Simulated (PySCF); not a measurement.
Gas-phase reaction: 3 ZrOCl2 + 3 Cl2 = 3 ZrCl4 + O3

Method: PySCF energies (xtb for GFN2) plus ideal-gas RRHO corrections (1 bar). † marks an energy on the PBE0/def2-TZVP geometry and frequencies; other levels use their own. MP2 freezes the core. All species are closed-shell singlets. B3LYP is the form with VWN-RPA correlation. Zr: scalar-relativistic def2 core potential, no spin-orbit coupling. ZrOCl2: computed as isolated molecules; such fragments, hydroxides, amides, oligomers or adducts are transient or little studied in the gas. MP2 isn't extrapolated to the basis-set limit. Strong static correlation: O3.

| level | ΔH°(298 K), kJ |
|---|---|
| B3LYP/def2-TZVP† | -596 |
| GFN2-xTB | (withheld) |
| M06-2X/def2-TZVP† | (withheld) |
| MP2/def2-SVP† | (withheld) |
| PBE/def2-SVP | -735 |
| PBE0/def2-SVP† | (withheld) |
| PBE0/def2-TZVP | -625 |
| LDA/def2-TZVP† | -713 |
| ωB97M-V/def2-TZVP† | -610 |

Problem. Some entries are withheld; supply them.

Solution. 
- GFN2-xTB, ΔH°(298 K), kJ: -834
- M06-2X/def2-TZVP†, ΔH°(298 K), kJ: -603
- MP2/def2-SVP†, ΔH°(298 K), kJ: -682
- PBE0/def2-SVP†, ΔH°(298 K), kJ: -728
